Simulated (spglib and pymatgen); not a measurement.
Total pair distribution g(r) of the ideal crystal, all pairs weighted alike, broadened by a Gaussian of σ = 0.08 Å:

```
r (Å) | g(r)
      2.0 |  0.00
      2.1 |  0.04
      2.2 | ##### 0.42
      2.3 | ############## 1.20
      2.4 | ################## 1.53
      2.5 | ########## 0.87
      2.6 | ## 0.14
      2.7 |  0.01
      2.8 | ### 0.23
      2.9 | ################# 1.47
      3.0 | ############################## 2.60
      3.1 | ####################### 1.97
      3.2 | ################## 1.59
      3.3 | ################ 1.42
      3.4 | ############ 1.01
      3.5 | ########## 0.91
      3.6 | ############### 1.32
      3.7 | ############### 1.26
      3.8 | ################ 1.41
      3.9 | ################ 1.37
      4.0 | ########## 0.83
      4.1 | ############## 1.24
      4.2 | ################## 1.57
      4.3 | ########## 0.83
      4.4 | #### 0.33
      4.5 | ###### 0.56
      4.6 | ######### 0.79
      4.7 | ############ 1.00
      4.8 | ############### 1.33
      4.9 | ########## 0.84
      5.0 | ###### 0.51
      5.1 | ###### 0.53
      5.2 | ####### 0.64
      5.3 | ########## 0.88
      5.4 | ############# 1.16
      5.5 | ############### 1.29
      5.6 | ########## 0.89
      5.7 | ######## 0.70
      5.8 | ########## 0.90
      5.9 | ############ 1.08
      6.0 | ############# 1.14
```

### Question
Pick the candidate that matches the pair distribution.
(A) PrCrSe3, Pnma (No. 62), a = 8.1881 Å, b = 3.9738 Å, c = 13.7745 Å, α = β = γ = 90.00°
(B) Pr3S3N, Pnma (No. 62), a = 12.3106 Å, b = 4.0729 Å, c = 13.2303 Å, α = β = γ = 90.00°
(C) Pr3Se3N, Pnma (No. 62), a = 12.9275 Å, b = 4.1689 Å, c = 13.6252 Å, α = β = γ = 90.00°
(D) Ce4Se3N2, C2/c (No. 15), a = 13.1811 Å, b = 10.2075 Å, c = 6.5043 Å, α = γ = 90.00°, β = 90.23°

### Answer
C, Pr3Se3N, Pnma (No. 62), a = 12.9275 Å, b = 4.1689 Å, c = 13.6252 Å, α = β = γ = 90.00°

Other candidates: Ce4Se3N2, DFT-relaxed, Materials Project mp-1105809; Pr3S3N, DFT-relaxed, Materials Project mp-558940; PrCrSe3, DFT-relaxed, Materials Project mp-861512.

Coordinates from mp-1209746 of the Materials Project (computed, not measured). Analysis: spglib and pymatgen, 0.01 Å.
